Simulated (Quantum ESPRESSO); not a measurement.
Field gradients of Cs2KBiBr6 from the PAW reconstruction of the field gradient on a scalar-relativistic PBE ground state (a modified build of Quantum ESPRESSO, JTH datasets), 20 Ha, k-mesh 4×4×4 through Γ:

```xyz
10
Lattice="0.0000 6.0415 6.0415 6.0415 0.0000 6.0415 6.0415 6.0415 0.0000" Properties=species:S:1:pos:R:3 pbc="T T T"
K      6.0415     6.0415     6.0415
Cs     9.0623     9.0623     9.0623
Cs     3.0208     3.0208     3.0208
Bi     0.0000     0.0000     0.0000
Br     2.8695     6.0415     6.0415
Br     9.2136     6.0415     6.0415
Br     6.0415     2.8695     6.0415
Br     6.0415     9.2136     6.0415
Br     6.0415     6.0415     2.8695
Br     6.0415     6.0415     9.2136
```
Geometry: a computed entry of the Materials Project; it was not checked against measured cells. It is Cs2KBiBr6 in Fm-3m; whether this form has been observed was not checked. Stability against distortions was not tested.

Vzz is the sum of three terms, each taken along its main axis: the smooth valence density, the ions (nucleus and frozen core) with the augmentation charges of all other spheres, and the all-electron minus smooth density in the atom's own sphere. The split hangs on the datasets.  Cores are frozen. Against all-electron runs on small test molecules, this scheme's |Vzz| missed by −5 % on Br.

| site | smooth valence density | ions and other spheres | own sphere | Vzz (a.u.) |
|---|---|---|---|---|
| Br (atoms 5, 6, 7, 8, 9, 10) | -0.092 | 0.147 | ___ | ___ |

Q: Some entries are withheld; supply them.

A: 
- Br (atoms 5, 6, 7, 8, 9, 10), own sphere: 2.059
- Br (atoms 5, 6, 7, 8, 9, 10), Vzz (a.u.): 2.114
